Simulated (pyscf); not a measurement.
## •H₂C–CH₂–F, doublet

Gas-phase minimum from PySCF at ωB97X-D3(BJ)/def2-SVP, one conformer. Other isomers of •H₂C–CH₂–F were not searched in full and may lie lower. 

```
C
F 1 1.3798
H 1 1.1070 2 108.76
H 1 1.1117 3 106.79 2 -115.82
C 1 1.4826 3 111.19 4 -121.49
H 5 1.0931 1 120.16 3 42.71
H 5 1.0932 6 119.51 1 -168.34
```
Charge 0, spin multiplicity 2.

Properties at ωB97X-D3(BJ)/def2-SVP:

| Property | Result |
|---|---|
| Harmonic wavenumbers, unscaled | 158, 411, 472, 855, 979, 1119, 1150, 1250, 1400, 1452, 1477, 2997, 3071, 3183, 3307 cm⁻¹ |
| Zero-point energy | 33.3 kcal/mol |
| Rotational symmetry number | 1 |
| Entropy of this conformer at 298 K and 1 atm, rigid rotor and harmonic oscillator, modes under 100 cm⁻¹ raised to 100 | 274.3 J/(mol K) |
| Dipole moment | 1.81 D |
| Spin expectation value S2 | 0.753 |

Single-point totals, which compare only within one level (frozen core for MP2 and CC):

```tsv
level	total energy (hartree)
ωB97X-D3(BJ)/def2-TZVP	-178.50856
PBE/def2-TZVP	-178.25472
r²SCAN/def2-TZVP	-178.37267
B3LYP-D3(BJ)/def2-TZVP	-178.47284
PBE0-D3(BJ)/def2-TZVP	-178.27057
M06-2X/def2-TZVP	-178.38203
ωB97M-D3(BJ)/def2-TZVP	-178.49334
UHF/def2-TZVPP	-177.52255
MP2/def2-TZVPP	-178.08733
CCSD/def2-TZVPP	-178.11588
CCSD(T)/def2-TZVPP	-178.13489
```

Soft torsions are taken as harmonic, which can shift the entropy by several J/(mol K). The CCSD(T) − MP2 part came from the unnamed code, without density fitting, on the same reference.
